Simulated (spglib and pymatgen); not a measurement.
NiSeO$_{3}$ in Pnma

Space group Pnma (No. 62); a = 5.872 Å, b = 7.498 Å, c = 4.941 Å, α = 90.00°, β = 90.00°, γ = 90.00°

```json
[
 {"atom": "Ni", "site": "4a", "symmetry": "-1", "x": "0.0000", "y": "0.0000", "z": "0.0000"},
 {"atom": "Se", "site": "4c", "symmetry": ".m.", "x": "0.0181", "y": "0.2500", "z": "0.4802"},
 {"atom": "O", "site": "8d", "symmetry": "1", "x": "0.1827", "y": "0.0739", "z": "0.3607"},
 {"atom": "O", "site": "4c", "symmetry": ".m.", "x": "0.0705", "y": "0.2500", "z": "0.8253"}
]
```

All O atoms are moved by 0.15 Å along [110], the rest is kept.

Task: What space group results, and how do the sites split?

Result: Monoclinic, point group m (order 2, from 8), Pearson symbol mP20. (No energy is implied.) Sites in one of the equivalent settings:

Space group Pc (No. 7); a = 7.498 Å, b = 4.941 Å, c = 5.872 Å, α = β = γ = 90.00°

```
atom  site  symmetry       x       y       z
----  ----  --------  ------  ------  ------
Ni      2a         1  0.0000  0.7500  0.0000
Ni      2a         1  0.5000  0.2500  0.5000
Se      2a         1  0.2500  0.2302  0.0181
Se      2a         1  0.7500  0.7302  0.4819
O       2a         1  0.4418  0.1107  0.1985
O       2a         1  0.5897  0.6107  0.3330
O       2a         1  0.0897  0.1107  0.1985
O       2a         1  0.9418  0.6107  0.3330
O       2a         1  0.2657  0.5753  0.0863
O       2a         1  0.7657  0.0753  0.4452
```

Coordinates from mp-20460 of the Materials Project (computed, not measured). By spglib and pymatgen, symprec 0.01 Å.
